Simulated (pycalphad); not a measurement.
Source of the numbers: pycalphad with the COST 507 light-alloy database (1999); pressure 1 atm. The database dates from 1999; later assessments differ in places, in temperatures and in the compounds included.

**Question.** How does the equilibrium phase assembly of Al-2.181Sn-1.861Zn (wt.%) change on cooling from 1100 K to 360 K?

**Answer.** 
```json
[
 {"T (K)": "927.1", "phases above": "LIQUID", "phases below": "FCC_A1 + LIQUID"},
 {"T (K)": "496.8", "phases above": "FCC_A1 + LIQUID", "phases below": "BCT_A5 + FCC_A1 + LIQUID"},
 {"T (K)": "496.8", "phases above": "BCT_A5 + FCC_A1 + LIQUID", "phases below": "BCT_A5 + FCC_A1"}
]
```
Changes were sought between steps of 20 K, so a narrower field can be missed.

FCC_A1 is fcc; BCT_A5 is bct (Sn).
